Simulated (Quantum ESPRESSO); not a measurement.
## Tl2SnF6 (P-3m1) under strain

```xyz
9
Lattice="6.0064 0.0000 0.0000 -3.0032 5.2017 0.0000 0.0000 0.0000 4.8076" Properties=species:S:1:pos:R:3 pbc="T T T"
Tl     3.0032     1.7339     1.5088
Tl     0.0000     3.4678     3.2988
Sn     0.0000     0.0000     0.0000
F      4.5748     0.8266     3.7075
F     -1.5716     4.3752     1.1001
F      3.0032     3.5486     3.7075
F      0.0000     1.6531     1.1001
F      1.4316     0.8266     3.7075
F      1.5716     4.3752     1.1001
```
The geometry is a computed Materials Project entry, not a measured one. It is Tl2SnF6 in P-3m1; whether this form has been observed was not checked. Stability against distortions was not tested. Forces on the atoms reach 0.15 eV/Å at this level.

Isotropic strain: all lattice vectors are scaled together, so the volume changes by about three times as much; fractional positions kept.

Method: field gradients by a PBE PAW density (pw.x of a modified build of Quantum ESPRESSO, JTH datasets) with the all-electron reconstruction of Petrilli and co-workers, 22.5 Ha, k-mesh 5×5×5 through Γ. Values are those of the named site's first atom. Cores are frozen. Against all-electron runs on small test molecules, this scheme's |Vzz| missed by −6 to +4 % (−29 % in KF) on F. Tl, Sn had no test against all-electron runs. Spin–orbit coupling is left out, a limit on Tl, Sn. Static lattice: thermal averaging is not included.

Unchanged cell: Vzz Tl (a.u.) = 0.060, Vzz Sn (a.u.) = 0.248, Vzz F (a.u.) = 1.192.

### Question
How do these values move along the path (lattice scale factor: 0.98, 1.02)?

### Answer
```
lattice scale factor  Vzz Tl (a.u.)  Vzz Sn (a.u.)  Vzz F (a.u.)
--------------------  -------------  -------------  ------------
0.98                          0.054          0.269         1.101
1                             0.060          0.248         1.192
1.02                          0.062          0.231         1.280
```
